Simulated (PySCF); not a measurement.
ReO3Cl, SMILES [O]=[Re](=[O])(=[O])[Cl], multiplicity 1.

Geometry: PBE0-D3(BJ)/def2-SVP. The multiplicity is an assumed one; other spin states were not compared. The isomer is the one that the SMILES or the coordinates give; other isomers of the formula were not compared. The def2 effective core potentials stand for the cores of Re; spin–orbit coupling is left out.

Calculation: HF/def2-TZVP (PySCF).

Isolated molecule, no solvent.

```json
{
 "total_energy": "-761.76352 hartree",
 "point_group": "C3v",
 "highest_occupied_level": "-13.86 eV",
 "lowest_empty_level": "-0.07 eV",
 "orbital_gap": "13.79 eV",
 "dipole_moment": "2.07 D",
 "quadrupole, principal values (traceless, Buckingham form, about the centre of nuclear charge)": "-1.88, -1.88, 3.76 D·Å",
 "mean_static_polarisability": "51.8 bohr³ (7.68 Å³)",
 "polarisability_principal_values": "48.5, 48.5, 58.4 bohr³"
}
```
